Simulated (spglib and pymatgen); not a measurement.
Simulated powder pattern, Fe Kα, λ = 1.93735 Å (kinematic, ideal powder, no thermal factors, no anomalous dispersion; the 14 strongest lines at most, above 1 %, up to 2θ = 90°):

```csv
2θ (°),I/Imax (%)
30.11,80
43.10,46
48.50,18
53.47,100
62.60,12
71.01,18
82.94,3.6
86.82,56
```

Problem. To which candidate does the pattern belong?
A. Ti2HC, R-3m, hexagonal axes (No. 166), a = b = 3.0966 Å, c = 14.3846 Å, α = β = 90.00°, γ = 120.00°
B. Zr(TiH2)2, Fd-3m, origin choice 1 (No. 227), a = b = c = 8.1312 Å, α = β = γ = 90.00°
C. Ti3H3Au, Pm-3n (No. 223), a = b = c = 5.2741 Å, α = β = γ = 90.00°

Solution. C, Ti3H3Au, Pm-3n (No. 223), a = b = c = 5.2741 Å, α = β = γ = 90.00°

Other candidates: Zr(TiH2)2, DFT-relaxed, Materials Project mp-690799; Ti2HC, DFT-relaxed, Materials Project mp-1217074.

The structure is the DFT-relaxed one (GGA, GGA+U or r2SCAN) of Materials Project entry mp-1104290. Analysis: spglib and pymatgen, 0.01 Å.
